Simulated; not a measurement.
# Is TiZnSi in the AlB2 type a stable metal?, part 2 of 3

Question: is the lattice of TiZnSi in the AlB2 type stable, and if so, what are its coupling constant and resistivity?

DFT PBEsol, scalar-relativistic, plane waves, PAW; PAW set soft_1.

So far. Step 2 (Rough relaxation): The largest force is now zero by symmetry and the largest stress component 0.030 GPa. Step 3 (Relaxing cell and atoms): The largest force is now zero by symmetry and the largest stress component 0.0032 GPa. The relaxed cell has a = 4.104, c = 2.877 Å (conventional setting).

The structure was built from a prototype and need not be the compound's stable phase.

## 4. Tight relaxation

No force is left; the cell is relaxed once more with another smearing and tight thresholds.

Contents of input.yaml:

```yaml
crystal:
  lattice:
    - [4.1042369414, -3.06e-06, 0.0]
    - [-2.0521158206, 3.5543749844, 0.0]
    - [0.0, 0.0, 2.8774407487]
  atoms:
    - { symbol: Ti, position: [0.0, 0.0, 0.0] }
    - { symbol: Si, position: [0.3333333333, 0.6666666667, 0.5] }
    - { symbol: Zn, position: [0.6666666667, 0.3333333333, 0.5] }
kpoints:
  mp_grid: { grid: [9, 9, 10] }
hamiltonian:
  xc: pbesol
  pseudopotentials: { kind: paw, paw: { folder: soft_1 }, xc_functional: pbe }
scf:
  occupations: { method: methfessel_paxton, width: 0.2 }
output:
  forces: true
  stress: true
  eigenvalues: true
relax:
  adjacent_minimum: "off"
  f_tol: 0.001
  max_steps: 60
  cell: { stress_tol: 0.01 }
```

Command:

```
$ dft run input.yaml --threads 4 --pin off --max-ram 12288MiB --backend cpu --events-out ev --progress --plain --runs-dir out
```

Numbers of over 12 decimals in the logs are rounded to 6 here.

Output:

```text
[the first part of the log is left out]
  E_paw        = -3372.005072  (= ΣΔE_a)
  E_vpaw       = -589.910356  (= ΣTr[D̂ρ^β])
  E_aug_tail   = -0.000271  (compensation charges beyond the density's cutoff)
  E_ewald      = -2440.634181
  E_core_change = 0.968301  (= ΣΔE_core)
  E_smearing   = -0.003663  (= −TS)
  E_closure    = 0.000000  (closes the sum)
  Σ components = -6377.426495   (vs F -6377.426495, Δ=0.00e0)
[...]
--- Stress (GPa, compression-positive) ---
        0.008289      -0.000000       0.000000
       -0.000000       0.008289       0.000000
        0.000000       0.000000      -0.000121
  P = ⅓ Tr σ = 0.0055 GPa (0.055 kbar)
--- Band table (eV; the first three rows and the last of 72) ---
[...]
--- Relaxed structure (3 steps of the walk, 3 accepted, 1 SCFs on fresh bases) ---
[...]
cell:  # Å, volume = 41.9663 Å³
    - [4.104311, -3.060091371208722e-6, 0.0]
    - [-2.052153, 3.554439, 0.0]
    - [0.0, 0.0, 2.876665]
  atoms:
    - { symbol: Ti, position: [0, 0, 0.0] }
    - { symbol: Si, position: [0.333333, 0.666667, 0.5] }
    - { symbol: Zn, position: [0.666667, 0.333333, 0.5] }
```

It took 5.5 s on 4 threads of Arm Neoverse V2, shared host; peak memory 0.41 GiB.

Little changed from the start: no atom moved by 0.005 Å and no cell edge by 0.1 %.

Numbers from this step:

| Item | Value |
| --- | --- |
| pressure | 0.005486 GPa |

The largest force is now zero by symmetry and the largest stress component 0.0083 GPa, small enough for phonons.

## 5. Phonons by linear response: q 2×2×2, k 4×4×6

Before any scattering is computed, the phonons show whether the structure is a minimum.

Contents of input.yaml:

```yaml
crystal:
  lattice:
    - [4.1043112765, -3.0601e-06, 0.0]
    - [-2.0521529881, 3.5544393605, 0.0]
    - [0.0, 0.0, 2.8766649704]
  atoms:
    - { symbol: Ti, position: [0.0, 0.0, 0.0] }
    - { symbol: Si, position: [0.3333333333, 0.6666666667, 0.5] }
    - { symbol: Zn, position: [0.6666666667, 0.3333333333, 0.5] }
kpoints:
  mp_grid: { grid: [4, 4, 6] }
hamiltonian:
  xc: pbesol
  pseudopotentials: { kind: paw, paw: { folder: soft_1 }, xc_functional: pbe }
scf:
  occupations: { method: methfessel_paxton, width: 0.2 }
output:
  eigenvalues: true
phonons:
  method: dfpt
  qmesh: [2, 2, 2]
  temperatures: { t_max: 1000, t_step: 50 }
  qpath:
    path:
      - [[0.0, 0.0, 0.0], [0.5, 0.0, 0.0], [0.33333333, 0.33333333, 0.0], [0.0, 0.0, 0.0], [0.0, 0.0, 0.5], [0.5, 0.0, 0.5], [0.33333333, 0.33333333, 0.5], [0.0, 0.0, 0.5]]
      - [[0.5, 0.0, 0.5], [0.5, 0.0, 0.0]]
      - [[0.33333333, 0.33333333, 0.5], [0.33333333, 0.33333333, 0.0]]
    npoints: 10
```

Output:

```text
Warning: phonons: the dynamical matrix that this run interpolates holds no multipole term above the dipole-dipole one, and a site of this crystal is no centre of inversion, so its interpolated transverse optical and acoustic branches and sound speeds can stay off near Gamma, and the density of states and the thermodynamics with them. What a run solves at a wave vector of phonons.qpoints, Gamma apart, where the deck admits one, is free of this, and under fd what a larger phonons.supercell samples
[...]
Crystal: 3 atoms, lattice volume = 41.966 Å³
Basis set: ecut = 420 eV, 825 PW (Γ), exchange–correlation on 60×60×40 points (8 copies of the dense FFT grid, shifted against one another)
Bands: 18, of which v1, the nominal top of the filled ones, is band 14 counted from 1 (13 counted from 0)
Symmetry: 12 space group operations
k-points: 16 of 96 (time reversal used)
[...]
SCF iter   1: F=—  HF=-6378.436854 eV  |F-HF|=—  |Δ(HF+E_count)|=         —  Δρ=1.04e-1  dr2=4.36e0  ethr=3.10e-3  ⟨swp⟩=5.0  Hψ=1449  notcnv=0
[...]
SCF iter  10: F=-6377.410848 eV  HF=-6377.410848 eV  |F-HF|=3.64e-12  |Δ(HF+E_count)|=  2.09e-10  S|Δr|=    0.00e0  Δρ=1.93e-7  dr2=7.98e-12  ethr=1.00e-12  ⟨swp⟩=4.5  Hψ=1478  notcnv=0
SCF 1 converged in 10 iterations: F = -6377.410848 eV  dr2 = 7.98e-12
[...]
SCF iter   1: F=—  HF=-6377.410848 eV  |F-HF|=—  |Δ(HF+E_count)|=         —  Δρ=5.28e-7  dr2=2.10e-10  ethr=5.31e-8  ⟨swp⟩=3.1  Hψ=2287  notcnv=0
eigensolver tolerance schedule: the retry pair's looser diagonalisation over-reported the residual by 70957.76 of it (diagonalisation noise at an unbounded share of the residual, at the tolerance the schedule requests for it); recorded, not acted on — ethr = c·dr2/N_el stays at c = 1.0e-1
[...]
SCF iter   2: F=—  HF=-6377.410848 eV  |F-HF|=—  |Δ(HF+E_count)|=   4.13e-7  S|Δr|=    0.00e0  Δρ=4.54e-7  dr2=1.72e-10  ethr=1.00e-12  ⟨swp⟩=3.5  Hψ=753  notcnv=0
[...]
SCF iter   4: F=-6377.410848 eV  HF=-6377.410848 eV  |F-HF|=4.55e-12  |Δ(HF+E_count)|=  8.19e-12  S|Δr|=    0.00e0  Δρ=9.03e-8  dr2=4.43e-12  ethr=1.00e-12  ⟨swp⟩=2.0  Hψ=750  notcnv=0
SCF 2 converged in 4 iterations: F = -6377.410848 eV  dr2 = 4.43e-12
phonons: the bands overlap, so this run is a metal and interpolates without the dipole-dipole term. If the crystal is really an insulator or semiconductor, its LO-TO splitting is missing
NSCF: frozen V_eff on 16 k-points
[...]
DFPT response loops at q = (0, 0, 0) (fractional): preconditioner auto → Kerker (q_TF=auto, 2.550 Å⁻¹) (partly filled bands, converged f_vac=0.000); β = 1.00, the filter's whole step (`scf.mixing.beta` (0.50) is not read by the response loops under this deck's `scf.mixing.preconditioner`; to damp them name `kerker` or `kerker_dos`, under which they read `scf.mixing.beta`, and type it under 1.00, their step now; both keys bind the ground state too); Broyden in place of MSR1
[...]
SCF converged after 10 iterations
Stability not checked: this state was not tested for a lower state beside it, because cold or Methfessel-Paxton smearing, or corrected tetrahedra, fill the levels in a way that the test cannot read (fill_not_monotonic; see scf.lower_state_search)
Free energy (F): -6377.410848 eV
[...]
Internal energy: -6377.404197 eV  (E = F + TS)
E sigma→0 (E₀):  -6377.409185 eV
Entropy (-TS):   -0.006652 eV (-2.217 meV/atom)
Fermi energy:    13.637886 eV
[...]
--- Band table (eV; the first three rows and the last of 16) ---
  k-point 0: bands = [... 10 lower, 10.2825, 10.2825, 11.9977, 13.5453, 15.2605, 15.2605, 15.3385, 15.3385]
  k-point 1: bands = [... 10 lower, 10.7449, 10.7449, 12.0193, 13.6775, 13.6775, 13.8403, 15.6149, 17.1588]
  k-point 2: bands = [... 10 lower, 9.7144, 12.0013, 12.0013, 12.6081, 12.6081, 14.9525, 15.9895, 15.9936]
  k-point 15: bands = [... 10 lower, 8.8727, 9.1939, 10.5944, 11.3053, 14.6895, 14.9483, 15.0526, 16.2785]
--- Phonons (Γ-DFPT): 6 representative perturbations + reference (Σ response iterations 19) ---
  ASR residual: 7.291e-5 → 0.000e0 eV/Å²; symmetrization residual: 6.638e-6 eV/Å²
  ASR residual per site (eV/Å²): 4.48e-5 7.29e-5 3.54e-5
  Γ frequencies (cm⁻¹): 0.00 0.00 0.00 114.34 206.05 243.95 243.95 354.35 354.35
--- Phonons (arbitrary-q DFPT): 4 irreducible q on the 2×2×2 mesh ---
  q = [0.0000, 0.0000, 0.0000] (star 1, of the zone-centre solve; hermiticity 1.27e-6, symmetrization 7.50e-8): -0.00 0.00 0.00 114.34 206.05 243.95 243.95 354.35 354.35
  q = [0.0000, 0.0000, -0.5000] (star 1, 6 solved perturbations in 168 linear systems a pass and spin channel, the states on 40 of 96 k-point pairs; hermiticity 8.63e-7, symmetrization 7.14e-8): 92.02 161.28 161.28 210.21 210.21 223.53 256.69 367.57 367.57
[...]
sum rule: each row above includes the acoustic sum rule's correction from the zone centre's row sums; it moved no ω² by more than (0.84 cm⁻¹)²
  mesh force constants: q→R imaginary residual 2.13e-17; ASR residual 7.291e-5 → 0.000e0 eV/Å²; symmetrization residual 5.329e-15 eV/Å²
  interpolated dispersion: 93 rows × 9 modes
  density of states and harmonic sums: on the 18×18×22 q-mesh, interpolated from the force constants of a 2×2×2 supercell (no non-analytic term)
  largest difference from the sums on the solved wave vectors: F 1.09e-1 eV, S 1.46e-4 and C_V 3.94e-5 eV/K
  zero-point energy: 0.118650 eV/cell   skipped modes (ω ≤ 0): 140, of them read as no rigid motion or as one in doubt: 137 (3.259e-1 modes/cell left out, lowest -131.25 cm⁻¹)   left out of the sums: 3.63e-2 of the cell's modes: C_V's classical limit lies that fraction below 3 k_B per atom; for a crystal, a wire or a layer, F and S can be off by more, and a phonons.interpolated_qmesh denser along its periods is the remedy for the sampling
```

Elapsed: 23 s, on 4 threads; peak memory 0.47 GiB; 86 s of CPU time.

In the SCF lines HF is the Harris–Foulkes energy and dr2 the Hartree energy of the density residual, in eV; the loop may stop once dr2 is under the threshold and the program's other checks hold. Hψ counts applications of the Hamiltonian.

This step gave:

```
share of imaginary modes in the plain interpolation between solved wavevectors : 0.036
highest frequency, solved or plainly interpolated                              : 407.9 cm⁻¹
```

Solved on the 2×2×2 mesh alone; all other wavevectors are interpolated. Phonon branches along the path, in cm⁻¹:

| point | branch 1 | branch 2 | branch 3 | branch 4 | branch 5 | branch 6 | branch 7 | branch 8 | branch 9 |
| --- | --- | --- | --- | --- | --- | --- | --- | --- | --- |
| Γ | 0 | 0 | 0 | 114 | 206 | 244 | 244 | 354 | 354 |
| halfway | 45 | 83 | 133 | 134 | 213 | 215 | 218 | 359 | 369 |
| M | 93 | 104 | 159 | 172 | 177 | 218 | 220 | 353 | 382 |
| halfway | 102 | 105 | 154 | 161 | 174 | 221 | 239 | 349 | 381 |
| K | 107 | 120 | 134 | 165 | 170 | 222 | 256 | 344 | 381 |
| halfway | 54 | 90 | 139 | 148 | 203 | 215 | 220 | 358 | 372 |
| Γ | 0 | 0 | 0 | 114 | 206 | 244 | 244 | 354 | 354 |
| halfway | 97 | 103 | 103 | 159 | 233 | 233 | 235 | 361 | 361 |
| A | 92 | 161 | 161 | 210 | 210 | 224 | 257 | 368 | 368 |
| halfway | 63 | 116 | 158 | 172 | 222 | 257 | 289 | 372 | 374 |
| L | -131 | 121 | 154 | 198 | 233 | 259 | 297 | 381 | 386 |
| halfway | -113 | 96 | 151 | 208 | 228 | 263 | 297 | 364 | 401 |
| H | -77 | 30 | 149 | 219 | 224 | 265 | 297 | 357 | 408 |
| halfway | 57 | 95 | 155 | 180 | 223 | 260 | 293 | 366 | 384 |
| A | 92 | 161 | 161 | 210 | 210 | 224 | 257 | 368 | 368 |
| jump to L | -131 | 121 | 154 | 198 | 233 | 259 | 297 | 381 | 386 |
| halfway | -57 | 122 | 131 | 197 | 202 | 240 | 266 | 368 | 382 |
| M | 93 | 104 | 159 | 172 | 177 | 218 | 220 | 353 | 382 |
| jump to H | -77 | 30 | 149 | 219 | 224 | 265 | 297 | 357 | 408 |
| halfway | 29 | 67 | 142 | 203 | 203 | 260 | 264 | 351 | 393 |
| K | 107 | 120 | 134 | 165 | 170 | 222 | 256 | 344 | 381 |

The phonon branches as a text plot (rows in cm⁻¹):

```
    397 |                              *******            ****
    374 |  ************        **********    *************    ***
    352 |**********************          ****         ***********
    329 |
    307 |                            *********
    284 |                          **         **  ***     ***
    262 |         **           ************************   *******
    239 |**     **  *  ********   *  ****       ***  ***      **
    217 |******************** *******    ********* **  ******   *
    194 |   **       **              ****    *   *******     **
    172 |    *********        *  ****         ****      **     **
    150 |   ****** ****      * ** *************** ***   ******
    127 | **      *    **   * *    *****          ******      ***
    105 |* * ********* * ******         *     ***      ***     **
     82 |  ** **    * *     *  *****     *   *   *     * *    *
     60 | * **       ****  *        *      ** *             **
     37 |***           ** **              *           *   ** *
     15 |**             * *
     -8 |                *
    -30 |                                                   *
    -53 |                                    *       *     *
    -75 |                                 **              *
    -98 |                            *   *  *       *
   -120 |                             ***         **
         Γ     M  K      Γ       A     L  H     A|L     M|H     K
```

Lowest modes at the softest wavevector of the mesh. The modes at q = (0.000, 0.500, 0.500) (shares of kinetic energy by element, %) (negative means imaginary):

```
mode  frequency (cm⁻¹)  Ti %  Si %  Zn %
   1            -131.3    56    28    16
   2             121.3     1    26    73
   3             154.1     0    19    81
   4             198.3     8     2    90
   5             233.1   100     0     0
   6             259.2    43    46    11
```

Displacements in mode 1 (-131.3 cm⁻¹), the largest set to 1, in the home cell:
```
Ti1 0.00 1.00 0.00
Si2 0.00 0.00 0.91
Zn3 0.00 0.00 0.45
```

Displacements in mode 5 (233.1 cm⁻¹), the largest set to 1, in the home cell:
```
Ti1 1.00 0.00 0.00
Si2 0.00 0.00 0.00
Zn3 0.00 0.00 0.00
```

Among the solved wavevectors the lowest mode, translations apart, is -131 cm⁻¹, imaginary.

(Continued in part 3 of 3.)

[Logs are printed without paths, hosts, clocks, repeated set-up lines and the standing remarks that a program may print on its own settings, such as how far it seeks lower states.]

[Hosts, paths, dates, database ids (printed as entryN), source tags and the programs' standing remarks are cut or masked in the printed files.]
